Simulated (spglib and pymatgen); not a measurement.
Simulated powder pattern, Cu Kα, λ = 1.54184 Å (kinematic, ideal powder, no thermal factors, no anomalous dispersion; the 14 strongest lines at most, above 1 %, up to 2θ = 90°):

```json
[
 {"2θ (°)": "14.75", "I/Imax (%)": "17"},
 {"2θ (°)": "24.20", "I/Imax (%)": "18"},
 {"2θ (°)": "28.46", "I/Imax (%)": "100"},
 {"2θ (°)": "34.49", "I/Imax (%)": "46"},
 {"2θ (°)": "42.58", "I/Imax (%)": "8.0"},
 {"2θ (°)": "45.30", "I/Imax (%)": "38"},
 {"2θ (°)": "49.58", "I/Imax (%)": "76"},
 {"2θ (°)": "58.16", "I/Imax (%)": "13"},
 {"2θ (°)": "61.80", "I/Imax (%)": "10"},
 {"2θ (°)": "69.41", "I/Imax (%)": "22"},
 {"2θ (°)": "72.73", "I/Imax (%)": "12"},
 {"2θ (°)": "79.87", "I/Imax (%)": "12"},
 {"2θ (°)": "83.05", "I/Imax (%)": "14"},
 {"2θ (°)": "89.99", "I/Imax (%)": "8.1"}
]
```

Q: Pick the candidate that matches the pattern.
(A) Na2ZrS3, C2/m (No. 12), a = 6.6530 Å, b = 11.5336 Å, c = 6.9221 Å, α = γ = 90.00°, β = 108.91°
(B) ZrSiS, P4/nmm, origin choice 1 (No. 129), a = b = 3.5543 Å, c = 8.1176 Å, α = β = γ = 90.00°
(C) Zr2CuS4, Fd-3m, origin choice 1 (No. 227), a = b = c = 10.4011 Å, α = β = γ = 90.00°

A: C, Zr2CuS4, Fd-3m, origin choice 1 (No. 227), a = b = c = 10.4011 Å, α = β = γ = 90.00°

Other candidates: Na2ZrS3, DFT-relaxed, Materials Project mp-1210267; ZrSiS, DFT-relaxed, Materials Project mp-3938.

The structure is the DFT-relaxed one (GGA, GGA+U or r2SCAN) of Materials Project entry mp-14025. Worked out with spglib and pymatgen to 0.01 Å.
